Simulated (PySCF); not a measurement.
Gas-phase reaction: Al2O + 2 Al2F6 ⇌ 6 AlF2 + O

Energies from PySCF, thermal terms from the rigid-rotor harmonic-oscillator model, ideal gas at 1 bar. The comparison is the NASA 1993 polynomial table, which mixes measured and estimated data. After a fit of one offset per element over all species, the range-separated, M06-2X, PBE0/def2-QZVP and CCSD(T)/def2-TZVPP enthalpies, where run, lie to one side of the table for Al2O (-34 kJ/mol), Al2F6 (+36 kJ/mol), AlF2 (+60 kJ/mol): a fault of the table's entry, another state or a shared error of the levels is possible; this was not checked at source. 6-31G* has spherical d functions here. Open shells (unrestricted): AlF2 (multiplicity 2), O (multiplicity 3); the rest are closed-shell singlets. Spin-orbit splitting is ignored; it lowers the true energy and changes the entropy of O. B3LYP is the form with VWN-RPA correlation. For this reaction the table lies outside the span of B3LYP, M06-2X, MP2, PBE0, r2SCAN, ωB97M-V, ωB97X-V in their largest bases here; which side is off was not settled. The table's entry may be an old estimate for Al2O, Al2F6, AlF2 (not checked at source).

PBE/def2-SVP gives ΔH°(298 K) = 1827.5 kJ.

Q: What does B3LYP/6-31G* give, and where does the table lie?

A: B3LYP/6-31G*: 1841.7 kJ. Table: 1494.3 kJ.
